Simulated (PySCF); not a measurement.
C₃H₇BO₂, SMILES COB1CCO1.

Geometry optimised at B3LYP-D3(BJ)/def2-SVP. This is a generated structure with no PubChem entry under its InChIKey; it may be hypothetical. Other conformers were not sampled.

Calculation: PBE/def2-TZVP (PySCF).

* **total energy**: -293.64526 hartree
* **highest occupied level**: -6.63 eV
* **lowest empty level**: 0.22 eV
* **orbital gap**: 6.85 eV
* **dipole moment**: 2.54 D
* **quadrupole, principal values (traceless, Buckingham form, about the centre of nuclear charge)**: -6.75, 0.69, 6.06 D·Å
* **mean static polarisability**: 56.9 bohr³ (8.43 Å³)
* **polarisability, principal values**: 46.4, 52.2, 72.0 bohr³
